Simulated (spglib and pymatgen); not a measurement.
Total pair distribution g(r) of the ideal crystal, all pairs weighted alike, broadened by a Gaussian of σ = 0.08 Å:

```
r (Å)  g(r)
-----  ----
2.6    0.00
2.7    0.16
2.8    1.70
2.9    4.40
3.0    2.94
3.1    0.75
3.2    1.30
3.3    2.77
3.4    2.93
3.5    1.49
3.6    0.48
3.7    0.74
3.8    0.66
3.9    0.77
4.0    1.03
4.1    1.59
4.2    0.97
4.3    0.23
4.4    0.44
4.5    0.97
4.6    0.47
4.7    0.05
4.8    0.08
4.9    0.55
5.0    0.93
5.1    0.39
5.2    0.12
5.3    0.68
5.4    1.71
5.5    1.89
5.6    1.54
5.7    2.11
5.8    1.79
5.9    1.26
6.0    1.31
```

**Question.** To which candidate does the pair distribution belong?
A. TmAlPt, Pnma (No. 62), a = 6.7968 Å, b = 4.3543 Å, c = 7.6780 Å, α = β = γ = 90.00°
B. Tm5BiPt2, I4/mcm (No. 140), a = b = 7.6476 Å, c = 13.6198 Å, α = β = γ = 90.00°
C. TmInPt, P-62m (No. 189), a = b = 7.5889 Å, c = 3.7917 Å, α = β = 90.00°, γ = 120.00°

**Answer.** B, Tm5BiPt2, I4/mcm (No. 140), a = b = 7.6476 Å, c = 13.6198 Å, α = β = γ = 90.00°

Other candidates: TmAlPt, DFT-relaxed, Materials Project mp-1095579; TmInPt, DFT-relaxed, Materials Project mp-20103.

The structure is the DFT-relaxed one (GGA, GGA+U or r2SCAN) of Materials Project entry mp-1207970. By spglib and pymatgen, symprec 0.01 Å.
